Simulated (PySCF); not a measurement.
Gas-phase reaction: InCH3 + C2H6 → In(CH3)3

Energies from PySCF, thermal terms from the rigid-rotor harmonic-oscillator model, ideal gas at 1 bar. † marks an energy on the PBE0/def2-TZVP geometry and frequencies; other levels use their own. CCSD(T) freezes the core. All species are closed-shell singlets. B3LYP is the form with VWN-RPA correlation. In: scalar-relativistic def2 core potential, no spin-orbit coupling. InCH3: computed as isolated molecules; such fragments, hydroxides, amides, oligomers or adducts are transient or little studied in the gas. CCSD(T) isn't extrapolated to the basis-set limit.

| level | ΔH°(298 K), kJ |
|---|---|
| B3LYP/def2-TZVP† | 34 |
| CCSD(T)/def2-SVP† | [?] |
| HF/def2-TZVP† | 40 |
| PBE/def2-TZVP† | [?] |
| PBE0/def2-TZVP | 8 |
| ωB97M-V/def2-TZVP† | [?] |

Problem. Complete the blanks.

Solution. 
- CCSD(T)/def2-SVP†, ΔH°(298 K), kJ: 26
- PBE/def2-TZVP†, ΔH°(298 K), kJ: 14
- ωB97M-V/def2-TZVP†, ΔH°(298 K), kJ: -3
